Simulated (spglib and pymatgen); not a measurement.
Space group Immm (No. 71); a = 6.099 Å, b = 8.648 Å, c = 18.325 Å, α = 90.00°, β = 90.00°, γ = 90.00°

```json
[
 {"atom": "Ba", "site": "4h", "symmetry": "m2m", "x": "0.0000", "y": "0.2367", "z": "0.5000"},
 {"atom": "Ba", "site": "8l", "symmetry": "m..", "x": "0.0000", "y": "0.2589", "z": "0.1614"},
 {"atom": "Y", "site": "2a", "symmetry": "mmm", "x": "0.0000", "y": "0.0000", "z": "0.0000"},
 {"atom": "Y", "site": "4i", "symmetry": "mm2", "x": "0.0000", "y": "0.0000", "z": "0.3288"},
 {"atom": "Y", "site": "2d", "symmetry": "mmm", "x": "0.0000", "y": "0.5000", "z": "0.0000"},
 {"atom": "Mo", "site": "4j", "symmetry": "mm2", "x": "0.5000", "y": "0.0000", "z": "0.1660"},
 {"atom": "O", "site": "4g", "symmetry": "m2m", "x": "0.0000", "y": "0.2464", "z": "0.0000"},
 {"atom": "O", "site": "8l", "symmetry": "m..", "x": "0.0000", "y": "0.2717", "z": "0.3298"},
 {"atom": "O", "site": "8m", "symmetry": ".m.", "x": "0.2499", "y": "0.0000", "z": "0.4107"},
 {"atom": "O", "site": "8m", "symmetry": ".m.", "x": "0.2698", "y": "0.0000", "z": "0.2401"},
 {"atom": "O", "site": "8m", "symmetry": ".m.", "x": "0.2731", "y": "0.0000", "z": "0.0899"}
]
```

**Question.** Treat the ions as point charges Ba +2, Y +3, Mo +6, O -2: what are the Madelung potentials and the lattice sum per formula unit?

**Answer.** Ewald energy -531.49 eV per Ba3Y2MoO9 (-51281 kJ/mol). Potentials: Ba (4h) -18.65 V, Ba (8l) -17.77 V, Y (2a) -32.69 V, Y (4i) -32.56 V, Y (2d) -35.49 V, Mo (4j) -58.38 V, O (4g) 18.35 V, O (8l) 24.40 V, O (8m at 0.250, 0.000, 0.411) 17.96 V, O (8m at 0.270, 0.000, 0.240) 25.08 V, O (8m at 0.273, 0.000, 0.090) 24.47 V (zero of potential: the cell average). This is the point-charge term alone, without repulsion, polarisation or covalency.

The structure is the DFT-relaxed one (GGA, GGA+U or r2SCAN) of Materials Project entry mp-1228052. Worked out with spglib and pymatgen to 0.01 Å.
